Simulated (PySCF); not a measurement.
Gas-phase reaction: AlH + 2 C₄H₆ (butadiene) ⇌ AlH(CH₃)₂ + 2 C₃H₃ (propargyl)

Computed with PySCF and rigid-rotor harmonic-oscillator thermochemistry at 1 bar. † marks an energy on the PBE0/def2-TZVP geometry and frequencies; other levels use their own. CCSD(T) freezes the core. Open shells (unrestricted): C₃H₃ (propargyl) (multiplicity 2); the rest are closed-shell singlets. Methyl groups turn as free rotors in AlH(CH₃)₂. AlH(CH₃)₂: computed as isolated molecules; such fragments, hydroxides, amides, oligomers or adducts are transient or little studied in the gas. CCSD(T) isn't extrapolated to the basis-set limit; its ΔH°(298 K) is 263.8 kJ in def2-SVP and 239.0 kJ in def2-TZVPP. The harmonic model lacks anharmonicity and excited electronic states, which grow with temperature; levels with a mode under 35 cm⁻¹ are left out. Internal rotation in C₄H₆ (butadiene) is treated as a harmonic vibration of one conformer, which makes the entropy rough. Warning, large T1 diagnostic: C₃H₃ (propargyl) (CCSD(T)/def2-TZVPP†). Warning, spin contamination: C₃H₃ (propargyl) (CCSD(T)/def2-TZVPP†).

ΔH° and ΔS° at 298 K: BLYP/def2-TZVP† 204 kJ, 78 J/K; CCSD(T)/def2-TZVPP† 239 kJ, 78 J/K; M06-2X/def2-TZVP† 225 kJ, 78 J/K; PBE0/def2-TZVP 211 kJ, 78 J/K; ωB97M-V/def2-TZVP† 225 kJ, 78 J/K; ωB97X-V/def2-TZVP† 215 kJ, 78 J/K.

### Question
With the heat capacities included, give log10 K (1 bar) at 600, 1000, 1200, 1800, 2500 K from BLYP/def2-TZVP†, CCSD(T)/def2-TZVPP†, M06-2X/def2-TZVP†, PBE0/def2-TZVP, ωB97M-V/def2-TZVP†, ωB97X-V/def2-TZVP†.

### Answer
| T (K) | BLYP/def2-TZVP† | CCSD(T)/def2-TZVPP† | M06-2X/def2-TZVP† | PBE0/def2-TZVP | ωB97M-V/def2-TZVP† | ωB97X-V/def2-TZVP† |
|---|---|---|---|---|---|---|
| 600 | -13.4 | -16.5 | -15.2 | -14.0 | -15.2 | -14.4 |
| 1000 | -6.0 | -7.8 | -7.1 | -6.4 | -7.1 | -6.6 |
| 1200 | -4.1 | -5.7 | -5.0 | -4.5 | -5.0 | -4.6 |
| 1800 | -1.1 | -2.1 | -1.7 | -1.3 | -1.7 | -1.4 |
| 2500 | 0.6 | -0.1 | 0.2 | 0.5 | 0.2 | 0.4 |
